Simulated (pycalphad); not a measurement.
# Effect of Sn content in Al-Sn

All values are pycalphad results on the COST 507 light-alloy database (1999) (1 atm), not direct measurements. These are 1990s assessments: newer ones move some temperatures and phases. Amounts are mole fractions of atoms.

```tsv
alloy	liquidus (°C)	first solid	solidus (°C)	phases at 177 °C
Al-14.17Sn (at.%)	605	fcc	229	fcc 0.86, bct (Sn) 0.14
Al-28.35Sn (at.%)	___	fcc	229	___
Al-56.7Sn (at.%)	557	fcc	229	bct (Sn) 0.57, fcc 0.43
```

**Question.** Fill in the missing entries.

**Answer.** 
- Al-28.35Sn (at.%), liquidus (°C): 591
- Al-28.35Sn (at.%), phases at 177 °C: fcc 0.72, bct (Sn) 0.28
